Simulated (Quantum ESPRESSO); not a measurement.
Band energies of Ba2NCl

```
Ba2NCl
1.0
    1.99730     1.15314     7.45367
   -1.99730     1.15314     7.45367
    0.00000    -2.30629     7.45367
N Cl Ba
1 1 2
Direct
  0.50000   0.50000   0.50000
  0.00000   0.00000   0.00000
  0.23179   0.23179   0.23179
  0.76821   0.76821   0.76821
```

norm-conserving LDA (Quantum ESPRESSO, 84 Ry, without SOC); path ΓLB1,BZΓX,QFP1Z,LP; energies in eV from the valence-band maximum.

| k (1/Å) | point | band 12 | band 13 | band 14 | band 15 | band 16 | band 17 | band 18 | band 19 |
|---|---|---|---|---|---|---|---|---|---|
| 0.00 | Γ | -3.94 | -3.94 | -1.34 | -0.76 | -0.76 | 1.81 | 2.50 | 3.29 |
| 0.46 |  | -4.50 | -4.04 | -1.02 | -0.58 | -0.53 | 1.84 | 3.19 | 3.34 |
| 0.92 | L | -4.54 | -4.15 | -1.12 | -0.47 | -0.19 | 1.42 | 2.57 | 4.19 |
| 1.49 | B1 | -4.67 | -4.58 | -0.45 | -0.37 | -0.24 | 2.70 | 2.79 | 3.58 |
| 1.49 | B | -4.67 | -4.58 | -0.45 | -0.37 | -0.24 | 2.70 | 2.79 | 3.58 |
| 1.83 |  | -4.58 | -4.27 | -0.71 | -0.59 | -0.36 | 1.89 | 2.24 | 4.05 |
| 2.27 |  | -4.10 | -3.96 | -1.38 | -0.75 | -0.73 | 2.18 | 2.93 | 3.39 |
| 2.49 | Z | -3.92 | -3.92 | -1.64 | -0.85 | -0.85 | 2.42 | 2.92 | 3.59 |
| 2.91 | Γ | -3.94 | -3.94 | -1.34 | -0.76 | -0.76 | 1.81 | 2.50 | 3.29 |
| 3.30 |  | -4.38 | -4.04 | -0.97 | -0.83 | -0.57 | 2.22 | 2.92 | 3.40 |
| 3.79 |  | -4.67 | -4.51 | -0.43 | -0.37 | -0.18 | 2.64 | 2.74 | 3.52 |
| 3.99 | X | -4.66 | -4.60 | -0.44 | -0.36 | -0.22 | 2.70 | 2.95 | 3.41 |
| 3.99 | Q | -4.66 | -4.60 | -0.44 | -0.36 | -0.22 | 2.70 | 2.95 | 3.41 |
| 4.09 |  | -4.59 | -4.53 | -0.48 | -0.48 | -0.15 | 2.11 | 3.19 | 3.64 |
| 4.49 | F | -4.65 | -4.21 | -0.80 | -0.35 | 0.00 | 0.74 | 3.75 | 3.97 |
| 4.49 | P1 | -4.62 | -4.19 | -0.87 | -0.37 | -0.08 | 0.85 | 3.63 | 3.86 |
| 4.83 |  | -4.61 | -4.09 | -0.89 | -0.49 | -0.44 | 1.26 | 3.07 | 3.82 |
| 5.18 |  | -4.04 | -3.95 | -1.47 | -0.79 | -0.77 | 2.25 | 2.98 | 3.43 |
| 5.35 | Z | -3.92 | -3.92 | -1.64 | -0.85 | -0.85 | 2.42 | 2.92 | 3.59 |
| 5.35 | L | -4.54 | -4.15 | -1.12 | -0.47 | -0.19 | 1.42 | 2.57 | 4.19 |
| 5.64 | P | -4.62 | -4.19 | -0.87 | -0.37 | -0.08 | 0.85 | 3.63 | 3.86 |

The LDA gap is direct, 0.74 eV at F.

Geometry relaxed with LDA.

The structure is a Materials Project entry; no match was found in the copy of COD used, and its stability was not checked.
